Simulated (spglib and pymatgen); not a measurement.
CaHI in P4/nmm

```cif
data_H2Ca2I2
_chemical_formula_sum 'Ca2 H2 I2'
_space_group_name_H-M_alt 'P4/nmm :1'
_space_group_IT_number 129
_space_group_name_Hall 'P 4ab 2ab -1ab'
_cell_length_a 4.02334
_cell_length_b 4.02334
_cell_length_c 9.34313
_cell_angle_alpha 90.000
_cell_angle_beta 90.000
_cell_angle_gamma 90.000
loop_
_space_group_symop_operation_xyz
  'x, y, z'
  '-y+1/2, x+1/2, z'
  '-x, -y, z'
  'y+1/2, -x+1/2, z'
  'x+1/2, -y+1/2, -z'
  '-y, -x, -z'
  '-x+1/2, y+1/2, -z'
  'y, x, -z'
  '-x+1/2, -y+1/2, -z'
  'y, -x, -z'
  'x+1/2, y+1/2, -z'
  '-y, x, -z'
  '-x, y, z'
  'y+1/2, x+1/2, z'
  'x, -y, z'
  '-y+1/2, -x+1/2, z'
loop_
_atom_site_label
_atom_site_type_symbol
_atom_site_symmetry_multiplicity
_atom_site_Wyckoff_symbol
_atom_site_fract_x
_atom_site_fract_y
_atom_site_fract_z
_atom_site_occupancy
Ca1 Ca 2 c 0.00000 0.50000 0.13019 1
H1 H 2 a 0.00000 0.00000 0.00000 1
I1 I 2 c 0.50000 0.00000 0.30021 1
```

Q: How many optical modes are there at Γ, of which symmetry, and which show in IR and Raman spectra?

A: Point group 4/mmm, 6 atoms in the primitive cell, 18 modes. Γ = 2A1g + B1g + 3Eg + 3A2u + 3Eu. Acoustic: A2u + Eu. IR active: 2A2u + 2Eu. Raman active: 2A1g + B1g + 3Eg. Silent: none. (Labels as in phonopy's character tables, standard setting.)

Coordinates from mp-24204 of the Materials Project (computed, not measured). Worked out with spglib and pymatgen to 0.01 Å.
